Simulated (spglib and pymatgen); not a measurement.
```cif
data_Ge8Ni22Sc6
_chemical_formula_sum 'Sc6 Ni22 Ge8'
_space_group_name_H-M_alt 'P63/mmc'
_space_group_IT_number 194
_space_group_name_Hall '-P 6c 2c'
_cell_length_a 8.07416
_cell_length_b 8.07416
_cell_length_c 8.42928
_cell_angle_alpha 90.000
_cell_angle_beta 90.000
_cell_angle_gamma 120.000
loop_
_atom_site_label
_atom_site_type_symbol
_atom_site_symmetry_multiplicity
_atom_site_Wyckoff_symbol
_atom_site_fract_x
_atom_site_fract_y
_atom_site_fract_z
_atom_site_occupancy
Sc1 Sc 6 h 0.19669 0.39338 0.25000 1
Ni1 Ni 12 k 0.30812 0.15406 0.09332 1
Ni2 Ni 6 h 0.56407 0.12814 0.25000 1
Ni3 Ni 4 f 0.33333 0.66667 0.00522 1
Ge1 Ge 6 g 0.50000 0.50000 0.50000 1
Ge2 Ge 2 b 0.00000 0.00000 0.25000 1
```

Q: Decompose the zone-centre vibrations into irreducible representations and say which are IR or Raman active.

A: Point group 6/mmm, 36 atoms in the primitive cell, 108 modes. Γ = 5A1g + 3A2g + 6B1g + B2g + 6E1g + 9E2g + 2A1u + 8A2u + 4B1u + 7B2u + 12E1u + 9E2u. Acoustic: A2u + E1u. IR active: 7A2u + 11E1u. Raman active: 5A1g + 6E1g + 9E2g. Silent: 3A2g + 6B1g + B2g + 2A1u + 4B1u + 7B2u + 9E2u. (Labels as in phonopy's character tables, standard setting.)

The structure is the DFT-relaxed one (GGA, GGA+U or r2SCAN) of Materials Project entry mp-1196023. (spglib and pymatgen; tolerance 0.01 Å.)
